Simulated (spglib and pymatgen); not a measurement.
**YEr4Al15: one structure**

This cell was written in a non-standard basis with a shifted origin.

```cif
data_Al15Er4Y
_chemical_formula_sum 'Al15 Er4 Y1'
_space_group_name_H-M_alt 'P 1'
_space_group_IT_number 1
_cell_length_a 24.22825
_cell_length_b 12.48909
_cell_length_c 35.95959
_cell_angle_alpha 16.309
_cell_angle_beta 8.323
_cell_angle_gamma 14.075
loop_
_space_group_symop_operation_xyz
  'x, y, z'
loop_
_atom_site_label
_atom_site_type_symbol
_atom_site_fract_x
_atom_site_fract_y
_atom_site_fract_z
_atom_site_occupancy
Al1 Al 0.41330 0.99645 0.36941 1
Al2 Al 0.96395 0.49187 0.57099 1
Al3 Al 0.46395 0.49645 0.43577 1
Al4 Al 0.45938 0.99645 0.80512 1
Al5 Al 0.41330 0.54710 0.05278 1
Al6 Al 0.46853 0.49187 0.30054 1
Al7 Al 0.46853 0.99645 0.06642 1
Al8 Al 0.96395 0.54710 0.81876 1
Al9 Al 0.96395 0.49645 0.43577 1
Al10 Al 0.96395 0.44580 0.05278 1
Al11 Al 0.96395 0.50102 0.30054 1
Al12 Al 0.51460 0.44580 0.81876 1
Al13 Al 0.51460 0.99645 0.50213 1
Al14 Al 0.46395 0.99645 0.93577 1
Al15 Al 0.45938 0.50102 0.57099 1
Er1 Er 0.96395 0.99645 0.06697 1
Er2 Er 0.96395 0.99645 0.53571 1
Er3 Er 0.96395 0.99645 0.80457 1
Er4 Er 0.96395 0.99645 0.33583 1
Y1 Y 0.96395 0.99645 0.93577 1
```

What is the symmetry of this crystal? Give space group, standard cell and sites.

Trigonal, point group -3m, Pearson symbol hR20; the primitive cell holds 20 atoms. Sites, in one of the equivalent choices of origin:

Space group R-3m, hexagonal axes (No. 166); a = b = 6.075 Å, c = 35.960 Å, α = β = 90.00°, γ = 120.00°

```tsv
atom	site	symmetry	x	y	z
Y	3a	-3m	0.0000	0.0000	0.0000
Er	6c	3m	0.0000	0.0000	0.1312
Er	6c	3m	0.0000	0.0000	0.4001
Al	18h	.m	0.5015	0.0030	0.1337
Al	18h	.m	0.3671	0.1835	0.0665
Al	9e	.2/m	0.0000	0.5000	0.0000
```

Structure: Materials Project mp-979428, relaxed with DFT. Worked out with spglib and pymatgen to 0.01 Å.
